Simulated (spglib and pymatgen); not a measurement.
**YbTl: one structure**

Space group Pm-3m (No. 221); a = b = c = 3.860 Å, α = β = γ = 90.00°

```
atom  site  symmetry       x       y       z
----  ----  --------  ------  ------  ------
Yb      1b      m-3m  0.5000  0.5000  0.5000
Tl      1a      m-3m  0.0000  0.0000  0.0000
```

Question: Which lines does a powder of this crystal give with Fe Kα radiation (λ = 1.93735 Å)?

Answer: Simulated powder pattern, Fe Kα, λ = 1.93735 Å (kinematic, ideal powder, no thermal factors, no anomalous dispersion; the 30 strongest lines at most, above 1 %, up to 2θ = 90°):

```csv
2θ (°),d (Å),I/Imax (%),hkl
41.58,2.729,100,(110)
60.25,1.930,18,(200)
75.86,1.576,39,(211)
```

The structure is the DFT-relaxed one (GGA, GGA+U or r2SCAN) of Materials Project entry mp-11576. (spglib and pymatgen; tolerance 0.01 Å.)
